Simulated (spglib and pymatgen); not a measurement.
**Sc7(CCl5)2 in C2/m**

Space group C2/m (No. 12); a = 18.813 Å, b = 3.509 Å, c = 11.925 Å, α = 90.00°, β = 100.05°, γ = 90.00°

| atom | site | symmetry | x | y | z |
|---|---|---|---|---|---|
| Sc | 4i | m | 0.1816 | 0.0000 | 0.5068 |
| Sc | 4i | m | 0.1995 | 0.5000 | 0.2782 |
| Sc | 4i | m | 0.3437 | 0.0000 | 0.2694 |
| Sc | 2a | 2/m | 0.0000 | 0.0000 | 0.0000 |
| C | 4i | m | 0.2606 | 0.0000 | 0.3751 |
| Cl | 4i | m | 0.4520 | 0.0000 | 0.1208 |
| Cl | 4i | m | 0.2854 | 0.5000 | 0.1280 |
| Cl | 4i | m | 0.1219 | 0.0000 | 0.1340 |
| Cl | 4i | m | 0.0739 | 0.0000 | 0.6265 |
| Cl | 4i | m | 0.0963 | 0.5000 | 0.3850 |

### Question
Generate every atomic position in the conventional cell.

### Answer
38 atoms, in fractional coordinates:

| atom | x | y | z |
|---|---|---|---|
| Sc | 0.1816 | 0.0000 | 0.5068 |
| Sc | 0.3184 | 0.5000 | 0.4932 |
| Sc | 0.6816 | 0.5000 | 0.5068 |
| Sc | 0.8184 | 0.0000 | 0.4932 |
| Sc | 0.1995 | 0.5000 | 0.2782 |
| Sc | 0.3005 | 0.0000 | 0.7218 |
| Sc | 0.6995 | 0.0000 | 0.2782 |
| Sc | 0.8005 | 0.5000 | 0.7218 |
| Sc | 0.1563 | 0.5000 | 0.7306 |
| Sc | 0.3437 | 0.0000 | 0.2694 |
| Sc | 0.6563 | 0.0000 | 0.7306 |
| Sc | 0.8437 | 0.5000 | 0.2694 |
| Sc | 0.0000 | 0.0000 | 0.0000 |
| Sc | 0.5000 | 0.5000 | 0.0000 |
| C | 0.2394 | 0.5000 | 0.6250 |
| C | 0.2606 | 0.0000 | 0.3750 |
| C | 0.7394 | 0.0000 | 0.6250 |
| C | 0.7606 | 0.5000 | 0.3750 |
| Cl | 0.0480 | 0.5000 | 0.8792 |
| Cl | 0.4520 | 0.0000 | 0.1208 |
| Cl | 0.5480 | 0.0000 | 0.8792 |
| Cl | 0.9520 | 0.5000 | 0.1208 |
| Cl | 0.2146 | 0.0000 | 0.8720 |
| Cl | 0.2854 | 0.5000 | 0.1280 |
| Cl | 0.7146 | 0.5000 | 0.8720 |
| Cl | 0.7854 | 0.0000 | 0.1280 |
| Cl | 0.1219 | 0.0000 | 0.1340 |
| Cl | 0.3781 | 0.5000 | 0.8660 |
| Cl | 0.6219 | 0.5000 | 0.1340 |
| Cl | 0.8781 | 0.0000 | 0.8660 |
| Cl | 0.0739 | 0.0000 | 0.6265 |
| Cl | 0.4261 | 0.5000 | 0.3735 |
| Cl | 0.5739 | 0.5000 | 0.6265 |
| Cl | 0.9261 | 0.0000 | 0.3735 |
| Cl | 0.0963 | 0.5000 | 0.3850 |
| Cl | 0.4037 | 0.0000 | 0.6150 |
| Cl | 0.5963 | 0.0000 | 0.3850 |
| Cl | 0.9037 | 0.5000 | 0.6150 |

Structure: Materials Project mp-29315, relaxed with DFT. Analysis: spglib and pymatgen, 0.01 Å.
